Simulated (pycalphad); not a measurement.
# Phase fractions of Al-2.43Zn-14.73Sn (wt.%)

Source of the numbers: pycalphad with the COST 507 light-alloy database (1999); pressure 1 atm. The data set is of 1999 and partly superseded. Amounts are mole fractions of atoms.

| T (K) | LIQUID | FCC_A1 | BCT_A5 |
|---|---|---|---|
| 925 | 1.000 | - | - |
| 875 | 0.295 | 0.705 | - |
| 825 | 0.072 | 0.928 | - |
| 775 | 0.054 | 0.946 | - |
| 725 | 0.048 | 0.952 | - |
| 675 | 0.045 | 0.955 | - |
| 625 | 0.043 | 0.957 | - |
| 575 | 0.041 | 0.959 | - |
| 525 | 0.041 | 0.959 | - |
| 475 | - | 0.961 | 0.039 |
| 425 | - | 0.961 | 0.039 |
| 375 | - | 0.961 | 0.039 |

FCC_A1 is fcc; BCT_A5 is bct (Sn).
